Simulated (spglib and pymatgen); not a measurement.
Space group Ama2 (No. 40); a = 6.395 Å, b = 5.632 Å, c = 5.579 Å, α = β = γ = 90.00°

```
atom  site  symmetry       x       y       z
----  ----  --------  ------  ------  ------
Li      4a       ..2  0.0000  0.0000  0.0055
B       4b       m..  0.2500  0.2333  0.7480
H       8c         1  0.5948  0.1821  0.3453
H       4b       m..  0.2500  0.0172  0.7561
H       4b       m..  0.7500  0.2227  0.0337
```

Which lines does a powder of this crystal give with Ag Kα radiation (λ = 0.560885 Å)?

Simulated powder pattern, Ag Kα, λ = 0.560885 Å (kinematic, ideal powder, no thermal factors, no anomalous dispersion; the 30 strongest lines at most, above 1 %, up to 2θ = 30°):

| 2θ (°) | d (Å) | I/Imax (%) | hkl |
|---|---|---|---|
| 8.11 | 3.963 | 14 | (011) |
| 9.55 | 3.369 | 100 | (111) |
| 10.06 | 3.198 | 6.4 | (200) |
| 11.43 | 2.816 | 3.6 | (020) |
| 11.54 | 2.789 | 3.2 | (002) |
| 12.94 | 2.489 | 11 | (211) |
| 15.25 | 2.113 | 15 | (220) |
| 15.33 | 2.102 | 17 | (202) |
| 16.27 | 1.982 | 10 | (022) |
| 17.18 | 1.877 | 6.1 | (311) |
| 18.14 | 1.779 | 2.6 | (031) |
| 18.28 | 1.766 | 3.2 | (013) |
| 18.83 | 1.714 | 5.7 | (131) |
| 18.97 | 1.702 | 4.8 | (113) |
| 20.20 | 1.599 | 4.0 | (400) |
| 20.78 | 1.555 | 3.6 | (231) |
| 20.91 | 1.546 | 2.8 | (213) |
| 21.81 | 1.483 | 2.9 | (411) |
| 22.98 | 1.408 | 2.7 | (040) |
| 23.20 | 1.395 | 2.5 | (004) |
| 23.70 | 1.366 | 2.2 | (331) |
| 23.80 | 1.360 | 2.7 | (313) |
| 25.04 | 1.294 | 1.7 | (133) |
| 26.05 | 1.244 | 4.7 | (422) |
| 26.56 | 1.221 | 1.2 | (233) |
| 26.64 | 1.217 | 2.2 | (511) |
| 27.74 | 1.170 | 4.8 | (242) |
| 27.88 | 1.164 | 5.0 | (224) |
| 28.92 | 1.123 | 1.2 | (333) |
| 29.88 | 1.088 | 1.1 | (151) |

Coordinates from mp-1095543 of the Materials Project (computed, not measured). Analysis: spglib and pymatgen, 0.01 Å.
